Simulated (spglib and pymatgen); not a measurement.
## Nd2InNi2 in Pbam

Space group Pbam (No. 55); a = 7.533 Å, b = 7.722 Å, c = 3.774 Å, α = β = γ = 90.00°

```
atom  site  symmetry       x       y       z
----  ----  --------  ------  ------  ------
Nd      4h       ..m  0.3298  0.1827  0.5000
In      2a     ..2/m  0.0000  0.0000  0.0000
Ni      4g       ..m  0.1246  0.3898  0.0000
```

Do the factor-group analysis of the Γ-point phonons.

Point group mmm, 10 atoms in the primitive cell, 30 modes. Γ = 4Ag + 4B1g + 2B2g + 2B3g + 3Au + 3B1u + 6B2u + 6B3u. Acoustic: B1u + B2u + B3u. IR active: 2B1u + 5B2u + 5B3u. Raman active: 4Ag + 4B1g + 2B2g + 2B3g. Silent: 3Au. (Labels as in phonopy's character tables, standard setting.)

Structure: Materials Project mp-1079588, relaxed with DFT. (spglib and pymatgen; tolerance 0.01 Å.)
